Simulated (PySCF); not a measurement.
Gas-phase reaction: 2 SiI2 ⇌ SiI4 + Si

Computed with PySCF and rigid-rotor harmonic-oscillator thermochemistry at 1 bar. † marks an energy on the PBE0/def2-TZVP geometry and frequencies; other levels use their own. MP2 and CCSD(T) freeze the core. Open shells (unrestricted): Si (multiplicity 3); the rest are closed-shell singlets. Spin-orbit splitting is ignored; it lowers the true energy and changes the entropy of Si. I: scalar-relativistic def2 core potential, no spin-orbit coupling. MP2 isn't extrapolated to the basis-set limit. CCSD(T) isn't extrapolated to the basis-set limit.

```json
[
 {"level": "CCSD(T)/def2-SVP†", "ΔH°(298 K), kJ": "135"},
 {"level": "HF/def2-TZVP†", "ΔH°(298 K), kJ": "63"},
 {"level": "MP2/def2-SVP†", "ΔH°(298 K), kJ": "(withheld)"},
 {"level": "MP2/def2-TZVPP†", "ΔH°(298 K), kJ": "110"},
 {"level": "PBE/def2-SVP", "ΔH°(298 K), kJ": "(withheld)"},
 {"level": "PBE0/def2-QZVP†", "ΔH°(298 K), kJ": "156"},
 {"level": "PBE0/def2-SVP†", "ΔH°(298 K), kJ": "(withheld)"},
 {"level": "r2SCAN/def2-TZVP†", "ΔH°(298 K), kJ": "152"},
 {"level": "LDA/def2-TZVP†", "ΔH°(298 K), kJ": "(withheld)"},
 {"level": "ωB97X-V/def2-TZVP†", "ΔH°(298 K), kJ": "131"}
]
```

**Question.** What belongs in the gaps?

**Answer.** 
- MP2/def2-SVP†, ΔH°(298 K), kJ: 110
- PBE/def2-SVP, ΔH°(298 K), kJ: 194
- PBE0/def2-SVP†, ΔH°(298 K), kJ: 158
- LDA/def2-TZVP†, ΔH°(298 K), kJ: 198
